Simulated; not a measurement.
Molecule: ScI, charge 0, multiplicity 1. 
Geometry from a B3LYP-D3(BJ)/def2-TZVP optimisation:
```xyz
2

Sc     0.0000     0.0000    -1.8694
I      0.0000     0.0000     0.7407
```
Charge 0, spin multiplicity 1.

Property: atomisation energy (electronic, to ground-state atoms), in kcal/mol. Cores are frozen in the correlated levels unless marked. Open shells are spin-unrestricted. Spin-orbit coupling is left out. The frozen core is the preceding noble-gas configuration, with the filled d and f shells of earlier blocks. Past Kr the def2 sets carry scalar-relativistic core potentials. 

| level | program | atomisation energy (kcal/mol) |
|---|---|---|
| HF/def2-SVP | unnamed code | 36.7 |
| RI-HF/def2-QZVPPD | unnamed code | 37.6 |
| PBE-D3(BJ)/def2-TZVPD | unnamed code + dftd3 | 80.1 |
| BLYP-D3(BJ)/def2-TZVPD | unnamed code + dftd3 | 76.6 |
| revPBE-D3(BJ)/def2-TZVPD | unnamed code + dftd3 | 75.7 |
| r2SCAN/def2-TZVPD | unnamed code | 74.1 |
| PBE0-D3(BJ)/def2-TZVPD | unnamed code + dftd3 | 73.7 |
| PBE0-D4/def2-TZVP | unnamed code + dftd4 | 73.5 |
| PBE0/def2-TZVP | unnamed code | 72.2 |
| CAM-B3LYP/def2-TZVPD | unnamed code | 68.5 |
| LC-wPBE-D3(BJ)/def2-TZVPD | unnamed code + dftd3 | 71.2 |
| LC-wPBE-D4/def2-TZVPD | unnamed code + dftd4 | 71.5 |
| wB97M-V/def2-TZVPD | unnamed code | 71.4 |
| B2GP-PLYP-D4/def2-TZVPD | unnamed code + dftd4 | 67.5 |
| B2PLYP-D3(BJ)/def2-TZVPD | unnamed code + dftd3 | 70.0 |
| B2PLYP/def2-TZVPD | unnamed code | 68.3 |
| RI-MP2/def2-TZVPPD | unnamed code | 71.9 |
| RI-MP2/def2-QZVPP | unnamed code | 72.9 |
| RI-MP2/def2-QZVPPD | unnamed code | 72.9 |
| CCSD/def2-QZVPPD | unnamed code | 67.5 |

The Hartree-Fock reference is unstable (checked in the largest basis), which strains HF and MP2.
